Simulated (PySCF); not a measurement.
Sb(F)(TeH)2 (FH₂SbTe₂), SMILES [F][Sb]([TeH])[TeH]. Atoms are numbered in the order given.

```xyz
6

Sb     0.0357    -0.5920     1.0695
F      0.2504    -2.4168     0.3857
Te     1.9396     0.6787    -0.5382
H      3.1702    -0.1297     0.2590
Te    -2.0197     0.3173    -0.5959
H     -3.0803     0.2814     0.6988
```

The structure is a stationary point at B3LYP-D3(BJ)/def2-SVP. The def2 effective core potentials stand for the cores of Sb, Te; spin–orbit coupling is left out.

The numbers are results of C-PCM-M06-2X/def2-SVP (PySCF 2.14.0), not measurements.

The values are the electrostatic part of the solvation free energy, E(continuum) − E(gas) at the gas-phase geometry, in a cavity of scaled van der Waals radii (PySCF's table); cavitation and dispersion terms are not included. A continuum can't describe solvent molecules that bind to the metal. In vacuum the orbital gap is 6.40 eV. The dipole moment in vacuum is 2.60 D.

Problem. Estimate the values in water (ε = 78.36), acetone (ε = 20.49), cyclohexanone (ε = 15.62). (An estimate is asked for; the answer gives what the named calculation found.)

Solution. 
```csv
solvent,ε,ΔG(elec) (kcal/mol),dipole (D),gap (eV)
water,78.36,-7.0,3.70,6.60
acetone,20.49,-6.7,3.65,6.59
cyclohexanone,15.62,-6.6,3.62,6.58
```
